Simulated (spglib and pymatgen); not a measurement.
**FeTeO₃F structure problem**

Space group P2₁/c (No. 14); a = 5.149 Å, b = 5.182 Å, c = 12.910 Å, α = 90.00°, β = 105.77°, γ = 90.00°

```csv
atom,site,symmetry,x,y,z
Fe,4e,1,0.1056,0.7576,0.0707
Te,4e,1,0.6764,0.1956,0.1700
O,4e,1,0.5490,0.3947,0.3372
O,4e,1,0.8680,0.0638,0.0690
O,4e,1,0.0665,0.5836,0.2019
F,4e,1,0.2408,0.4353,0.0147
```

Question: Which lines does a powder of this crystal give with Cu Kα radiation (λ = 1.54184 Å)?

Answer: Simulated powder pattern, Cu Kα, λ = 1.54184 Å (kinematic, ideal powder, no thermal factors, no anomalous dispersion; the 30 strongest lines at most, above 1 %, up to 2θ = 90°):

```csv
2θ (°),d (Å),I/Imax (%),hkl
22.34,3.979,12,(012)
24.48,3.636,12,(-1 1 1)
24.86,3.581,100,(110)
25.87,3.444,33,(102)
26.17,3.405,54,(-1 1 2)
27.57,3.235,12,(013)
29.50,3.028,34,(-1 0 4)
33.64,2.664,41,(014)
34.30,2.614,6.4,(-1 1 4)
34.62,2.591,14,(020)
35.16,2.552,15,(-2 0 2)
35.39,2.536,9.1,(021)
38.15,2.359,6.6,(104)
40.86,2.209,5.1,(121)
42.09,2.147,4.9,(114)
42.50,2.127,6.0,(-1 0 6)
42.81,2.112,5.5,(202)
43.72,2.071,22,(122)+(-2 1 4)
46.11,1.969,14,(-1 2 4)
46.42,1.956,24,(212)
50.18,1.818,20,(-2 2 2)
52.35,1.748,18,(-2 1 6)
52.46,1.744,7.7,(124)
55.45,1.657,4.9,(116)
56.23,1.636,4.8,(-1 3 1)
56.48,1.629,12,(-3 1 2)
57.84,1.594,4.9,(033)
60.11,1.539,5.8,(-1 1 8)
61.42,1.509,8.7,(034)
61.58,1.506,5.0,(-3 0 6)
```

The structure is the DFT-relaxed one (GGA, GGA+U or r2SCAN) of Materials Project entry mp-558502. (spglib and pymatgen; tolerance 0.01 Å.)
